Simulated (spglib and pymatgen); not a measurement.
Total pair distribution g(r) of the ideal crystal, all pairs weighted alike, broadened by a Gaussian of σ = 0.08 Å:

```
r (Å) | g(r)
      1.6 |  0.00
      1.7 |  0.01
      1.8 | ### 0.31
      1.9 | ################ 1.98
      2.0 | ########################### 3.20
      2.1 | ############### 1.77
      2.2 | ### 0.36
      2.3 |  0.02
      2.4 |  0.00
      2.5 | # 0.07
      2.6 | ###### 0.72
      2.7 | ###################### 2.65
      2.8 | ############################## 3.59
      2.9 | ############# 1.56
      3.0 | #### 0.46
      3.1 | ### 0.41
      3.2 | ############ 1.40
      3.3 | ############# 1.50
      3.4 | ### 0.34
      3.5 |  0.02
      3.6 | # 0.10
      3.7 | ###### 0.74
      3.8 | ############## 1.68
      3.9 | ############### 1.74
      4.0 | ########## 1.22
      4.1 | ###### 0.68
      4.2 | #### 0.46
      4.3 | ##### 0.59
      4.4 | ### 0.41
      4.5 | ########## 1.18
      4.6 | ###################### 2.58
      4.7 | ################ 1.88
      4.8 | #### 0.45
      4.9 | ### 0.31
      5.0 | ##### 0.57
      5.1 | #### 0.52
      5.2 | #### 0.51
      5.3 | ############## 1.62
      5.4 | ################### 2.32
      5.5 | ############ 1.40
      5.6 | ######### 1.08
      5.7 | ########## 1.14
      5.8 | #### 0.51
      5.9 | # 0.07
      6.0 | # 0.07
```

To which candidate does the pair distribution belong?
A) K2MnV2O7, P-42₁m (No. 113), a = b = 8.7613 Å, c = 5.6759 Å, α = β = γ = 90.00°
B) La2MnVO6, P2₁/c (No. 14), a = 5.6265 Å, b = 5.7018 Å, c = 9.7972 Å, α = γ = 90.00°, β = 125.00°
C) CaMn3V4O12, Im-3 (No. 204), a = b = c = 7.5337 Å, α = β = γ = 90.00°
D) Ca2MnReO6, P2₁/c (No. 14), a = 5.4297 Å, b = 5.6100 Å, c = 9.3932 Å, α = γ = 90.00°, β = 124.69°

C, CaMn3V4O12, Im-3 (No. 204), a = b = c = 7.5337 Å, α = β = γ = 90.00°

Other candidates: Ca2MnReO6, DFT-relaxed, Materials Project mp-1106155; La2MnVO6, DFT-relaxed, Materials Project mp-560369; K2MnV2O7, DFT-relaxed, Materials Project mp-18251.

Coordinates from mp-1106307 of the Materials Project (computed, not measured). Worked out with spglib and pymatgen to 0.01 Å.
